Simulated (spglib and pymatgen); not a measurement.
# PrFeSi: one structure

Space group P4/nmm, origin choice 1 (No. 129); a = b = 4.0575 Å, c = 7.0839 Å, α = β = γ = 90.00°

| atom | site | symmetry | x | y | z |
|---|---|---|---|---|---|
| Pr | 2c | 4mm | 0.0000 | 0.5000 | 0.3095 |
| Fe | 2a | -4m2 | 0.0000 | 0.0000 | 0.0000 |
| Si | 2c | 4mm | 0.5000 | 0.0000 | 0.1543 |

Q: List the strongest reflections for Cu Kα radiation (λ = 1.54184 Å).

A: Simulated powder pattern, Cu Kα, λ = 1.54184 Å (kinematic, ideal powder, no thermal factors, no anomalous dispersion; the 30 strongest lines at most, above 1 %, up to 2θ = 90°):

```json
[
 {"2θ (°)": "12.50", "I/Imax (%)": "9.3", "hkl": "(001)"},
 {"2θ (°)": "25.14", "I/Imax (%)": "6.4", "hkl": "(002)"},
 {"2θ (°)": "25.30", "I/Imax (%)": "100", "hkl": "(101)"},
 {"2θ (°)": "31.17", "I/Imax (%)": "32", "hkl": "(110)"},
 {"2θ (°)": "33.59", "I/Imax (%)": "64", "hkl": "(102)"},
 {"2θ (°)": "33.70", "I/Imax (%)": "38", "hkl": "(111)"},
 {"2θ (°)": "38.11", "I/Imax (%)": "19", "hkl": "(003)"},
 {"2θ (°)": "40.46", "I/Imax (%)": "76", "hkl": "(112)"},
 {"2θ (°)": "44.39", "I/Imax (%)": "9.0", "hkl": "(103)"},
 {"2θ (°)": "44.67", "I/Imax (%)": "50", "hkl": "(200)"},
 {"2θ (°)": "50.03", "I/Imax (%)": "2.4", "hkl": "(113)"},
 {"2θ (°)": "51.94", "I/Imax (%)": "3.8", "hkl": "(202)"},
 {"2θ (°)": "52.02", "I/Imax (%)": "28", "hkl": "(211)"},
 {"2θ (°)": "56.71", "I/Imax (%)": "24", "hkl": "(104)"},
 {"2θ (°)": "57.03", "I/Imax (%)": "27", "hkl": "(212)"},
 {"2θ (°)": "60.13", "I/Imax (%)": "19", "hkl": "(203)"},
 {"2θ (°)": "61.54", "I/Imax (%)": "3.2", "hkl": "(114)"},
 {"2θ (°)": "64.80", "I/Imax (%)": "5.7", "hkl": "(213)"},
 {"2θ (°)": "65.01", "I/Imax (%)": "16", "hkl": "(220)"},
 {"2θ (°)": "70.94", "I/Imax (%)": "5.6", "hkl": "(301)"},
 {"2θ (°)": "73.86", "I/Imax (%)": "5.6", "hkl": "(310)"},
 {"2θ (°)": "74.73", "I/Imax (%)": "14", "hkl": "(115)"},
 {"2θ (°)": "74.93", "I/Imax (%)": "21", "hkl": "(214)"},
 {"2θ (°)": "75.20", "I/Imax (%)": "6.1", "hkl": "(302)"},
 {"2θ (°)": "75.27", "I/Imax (%)": "6.5", "hkl": "(311)"},
 {"2θ (°)": "77.92", "I/Imax (%)": "8.7", "hkl": "(223)"},
 {"2θ (°)": "79.44", "I/Imax (%)": "20", "hkl": "(312)"},
 {"2θ (°)": "81.53", "I/Imax (%)": "2.3", "hkl": "(006)"},
 {"2θ (°)": "85.69", "I/Imax (%)": "2.8", "hkl": "(106)"},
 {"2θ (°)": "87.84", "I/Imax (%)": "6.6", "hkl": "(321)"}
]
```

The structure is the DFT-relaxed one (GGA, GGA+U or r2SCAN) of Materials Project entry mp-1018895. By spglib and pymatgen, symprec 0.01 Å.
